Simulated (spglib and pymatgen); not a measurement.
Simulated powder pattern, Cu Kα1, λ = 1.54056 Å (kinematic, ideal powder, no thermal factors, no anomalous dispersion; the 14 strongest lines at most, above 1 %, up to 2θ = 90°):

```json
[
 {"2θ (°)": "22.48", "I/Imax (%)": "6.7"},
 {"2θ (°)": "29.14", "I/Imax (%)": "100"},
 {"2θ (°)": "34.64", "I/Imax (%)": "71"},
 {"2θ (°)": "41.69", "I/Imax (%)": "15"},
 {"2θ (°)": "43.82", "I/Imax (%)": "11"},
 {"2θ (°)": "45.88", "I/Imax (%)": "16"},
 {"2θ (°)": "47.87", "I/Imax (%)": "18"},
 {"2θ (°)": "58.74", "I/Imax (%)": "28"},
 {"2θ (°)": "60.42", "I/Imax (%)": "12"},
 {"2θ (°)": "62.08", "I/Imax (%)": "15"},
 {"2θ (°)": "66.90", "I/Imax (%)": "6.0"},
 {"2θ (°)": "71.56", "I/Imax (%)": "16"},
 {"2θ (°)": "86.38", "I/Imax (%)": "10"},
 {"2θ (°)": "89.28", "I/Imax (%)": "5.0"}
]
```

### Question
Which structure gives this pattern?
A) CeO2, Fm-3m (No. 225), a = b = c = 5.4675 Å, α = β = γ = 90.00°
B) Ce2Te5, Cmcm (No. 63), a = 4.4173 Å, b = 43.4124 Å, c = 4.4175 Å, α = β = γ = 90.00°
C) Ce3Te4, I-43d (No. 220), a = b = c = 9.6814 Å, α = β = γ = 90.00°
D) SnTe, Fm-3m (No. 225), a = b = c = 6.3716 Å, α = β = γ = 90.00°

### Answer
C, Ce3Te4, I-43d (No. 220), a = b = c = 9.6814 Å, α = β = γ = 90.00°

Other candidates: SnTe, DFT-relaxed, Materials Project mp-1883; CeO2, DFT-relaxed, Materials Project mp-20194; Ce2Te5, DFT-relaxed, Materials Project mp-1104233.

Coordinates from mp-22422 of the Materials Project (computed, not measured). (spglib and pymatgen; tolerance 0.01 Å.)
